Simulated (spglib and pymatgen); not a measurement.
Space group I-4 (No. 82); a = 9.9064 Å, b = 9.9064 Å, c = 4.8578 Å, α = 90.00°, β = 90.00°, γ = 90.00°

```tsv
atom	site	symmetry	x	y	z
P	8g	1	0.7082	0.0092	0.0005
W	8g	1	0.0963	0.0913	0.7320
W	8g	1	0.1451	0.5041	0.0010
W	8g	1	0.2051	0.1940	0.2308
```

Question: Expand the sites to the full conventional cell.

Answer: 32 atoms, in fractional coordinates:

```tsv
atom	x	y	z
P	0.0092	0.2918	0.9995
P	0.2082	0.5092	0.5005
P	0.2918	0.9908	0.0005
P	0.4908	0.2082	0.4995
P	0.5092	0.7918	0.4995
P	0.7082	0.0092	0.0005
P	0.7918	0.4908	0.5005
P	0.9908	0.7082	0.9995
W	0.0913	0.9037	0.2680
W	0.0963	0.0913	0.7320
W	0.4037	0.4087	0.2320
W	0.4087	0.5963	0.7680
W	0.5913	0.4037	0.7680
W	0.5963	0.5913	0.2320
W	0.9037	0.9087	0.7320
W	0.9087	0.0963	0.2680
W	0.0041	0.3549	0.4990
W	0.1451	0.5041	0.0010
W	0.3549	0.9959	0.5010
W	0.4959	0.1451	0.9990
W	0.5041	0.8549	0.9990
W	0.6451	0.0041	0.5010
W	0.8549	0.4959	0.0010
W	0.9959	0.6451	0.4990
W	0.1940	0.7949	0.7692
W	0.2051	0.1940	0.2308
W	0.2949	0.3060	0.7308
W	0.3060	0.7051	0.2692
W	0.6940	0.2949	0.2692
W	0.7051	0.6940	0.7308
W	0.7949	0.8060	0.2308
W	0.8060	0.2051	0.7692
```

Coordinates from mp-1106195 of the Materials Project (computed, not measured). Worked out with spglib and pymatgen to 0.01 Å.
